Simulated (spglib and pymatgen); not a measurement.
Space group P6₃/mmc (No. 194); a = 4.841 Å, b = 4.841 Å, c = 15.684 Å, α = 90.00°, β = 90.00°, γ = 120.00°

| atom | site | symmetry | x | y | z |
|---|---|---|---|---|---|
| Ti | 4f | 3m. | 0.6667 | 0.3333 | 0.1565 |
| Ti | 4e | 3m. | 0.0000 | 0.0000 | 0.0949 |
| Cr | 6g | .2/m. | 0.5000 | 0.5000 | 0.5000 |
| Cr | 6h | mm2 | 0.1636 | 0.3272 | 0.2500 |
| Cr | 4f | 3m. | 0.3333 | 0.6667 | 0.1235 |

Task: Compute the powder pattern for Cu Kα radiation (λ = 1.54184 Å).

Result: Simulated powder pattern, Cu Kα, λ = 1.54184 Å (kinematic, ideal powder, no thermal factors, no anomalous dispersion; the 30 strongest lines at most, above 1 %, up to 2θ = 90°):

```csv
2θ (°),I/Imax (%),hkl
21.19,2.7,(1 0 -1 0)
21.95,9.6,(1 0 -1 1)
22.68,5.5,(0004)
24.07,4.6,(1 0 -1 2)
35.75,5.9,(1 0 -1 5)
37.14,24,(1 1 -2 0)
40.68,46,(1 0 -1 6)
43.16,2.4,(2 0 -2 0)
43.56,17,(2 0 -2 1)
43.96,100,(1 1 -2 4)
44.75,67,(2 0 -2 2)
45.93,18,(1 0 -1 7)
46.31,22,(0008)
46.69,25,(2 0 -2 3)
49.29,5.5,(2 0 -2 4)
51.46,2.5,(1 0 -1 8)+(1 1 -2 6)
52.51,6.8,(2 0 -2 5)
56.25,4.8,(2 0 -2 6)
66.06,2.0,(2 1 -3 5)
66.96,3.6,(3 0 -3 0)
69.35,14,(2 1 -3 6)
69.65,2.1,(1 0 -1 11)
70.24,2.6,(2 0 -2 9)
71.70,20,(3 0 -3 4)
72.29,3.1,(0 0 0 12)
73.15,8.3,(2 1 -3 7)
75.74,18,(2 0 -2 10)
79.14,22,(2 2 -4 0)
81.67,9.1,(2 0 -2 11)
88.07,2.3,(2 0 -2 12)
```

The structure is the DFT-relaxed one (GGA, GGA+U or r2SCAN) of Materials Project entry mp-568636. By spglib and pymatgen, symprec 0.01 Å.
